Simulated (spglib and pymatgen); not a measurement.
Space group C2/c (No. 15); a = 6.013 Å, b = 10.352 Å, c = 15.187 Å, α = 90.00°, β = 91.72°, γ = 90.00°

| atom | site | symmetry | x | y | z |
|---|---|---|---|---|---|
| Ba | 8f | 1 | 0.0110 | 0.3352 | 0.1040 |
| Ba | 4e | 2 | 0.0000 | 0.0051 | 0.7500 |
| Sr | 4a | -1 | 0.0000 | 0.0000 | 0.0000 |
| Ru | 8f | 1 | 0.0205 | 0.6674 | 0.1596 |
| O | 8f | 1 | 0.2276 | 0.0935 | 0.3917 |
| O | 8f | 1 | 0.0466 | 0.1744 | 0.6000 |
| O | 8f | 1 | 0.3169 | 0.0951 | 0.0770 |
| O | 4e | 2 | 0.0000 | 0.5167 | 0.2500 |
| O | 8f | 1 | 0.2791 | 0.2389 | 0.2374 |

Do the factor-group analysis of the Γ-point phonons.

Point group 2/m, 30 atoms in the primitive cell, 90 modes. Γ = 20Ag + 22Bg + 23Au + 25Bu. Acoustic: Au + 2Bu. IR active: 22Au + 23Bu. Raman active: 20Ag + 22Bg. Silent: none. (Labels as in phonopy's character tables, standard setting.)

Can this crystal be polar, piezoelectric or chiral, and how many independent tensor components has it?


| Item | Result |
|---|---|
| Point group | 2/m |
| Centre of inversion | yes |
| Chiral (Sohncke) group | no |
| Spontaneous polarisation | forbidden |
| Dielectric tensor | 4 independent; non-zero ε11, ε22, ε33, ε13 |
| Piezoelectric tensor | all zero |
| Elastic tensor | 13 independent; non-zero C11, C12, C13, C15, C22, C23, C25, C33, C35, C44, C46, C55, C66 |

(Cartesian frame: b along y, a along x; Voigt indices.)

Coordinates from mp-6641 of the Materials Project (computed, not measured). Worked out with spglib and pymatgen to 0.01 Å.
